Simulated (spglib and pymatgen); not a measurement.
```cif
data_H8F16Fe6O4
_chemical_formula_sum 'Fe6 H8 O4 F16'
_space_group_name_H-M_alt 'C2/m'
_space_group_IT_number 12
_space_group_name_Hall '-C 2y'
_cell_length_a 7.73962
_cell_length_b 7.62073
_cell_length_c 7.51276
_cell_angle_alpha 90.000
_cell_angle_beta 118.010
_cell_angle_gamma 90.000
loop_
_atom_site_label
_atom_site_type_symbol
_atom_site_symmetry_multiplicity
_atom_site_Wyckoff_symbol
_atom_site_fract_x
_atom_site_fract_y
_atom_site_fract_z
_atom_site_occupancy
Fe1 Fe 2 a 0.00000 0.00000 0.00000 1
Fe2 Fe 4 f 0.25000 0.25000 0.50000 1
H1 H 8 j 0.20421 0.39577 0.08444 1
O1 O 4 i 0.24377 0.50000 0.03432 1
F1 F 8 j 0.13025 0.20689 0.21025 1
F2 F 4 i 0.31735 0.00000 0.56121 1
F3 F 4 h 0.50000 0.29428 0.50000 1
```

**Question.** What layers does a cut along (001) meet, and what is the surface unit cell?

**Answer.** Surface mesh 5.431 Å × 5.431 Å, angle 90.9°, area 29.49 Å². The stacking repeats (up to a lateral shift) every 6.633 Å. Layers (atoms within 0.1 Å grouped), per mesh:

```json
[
 {"layer": "1", "height (Å)": "0.00", "atoms": "F2", "gap to next (Å)": "0.83"},
 {"layer": "2", "height (Å)": "0.83", "atoms": "H2", "gap to next (Å)": "0.33"},
 {"layer": "3", "height (Å)": "1.17", "atoms": "O", "gap to next (Å)": "0.23"},
 {"layer": "4", "height (Å)": "1.39", "atoms": "Fe", "gap to next (Å)": "0.23"},
 {"layer": "5", "height (Å)": "1.62", "atoms": "O", "gap to next (Å)": "0.33"},
 {"layer": "6", "height (Å)": "1.95", "atoms": "H2", "gap to next (Å)": "0.83"},
 {"layer": "7", "height (Å)": "2.79", "atoms": "F2", "gap to next (Å)": "1.52"},
 {"layer": "8", "height (Å)": "4.30", "atoms": "F", "gap to next (Å)": "0.41"},
 {"layer": "9", "height (Å)": "4.71", "atoms": "F2 Fe2", "gap to next (Å)": "0.41"},
 {"layer": "10", "height (Å)": "5.12", "atoms": "F", "gap to next (Å)": "1.52"}
]
```

The structure is the DFT-relaxed one (GGA, GGA+U or r2SCAN) of Materials Project entry mp-696951. By spglib and pymatgen, symprec 0.01 Å.
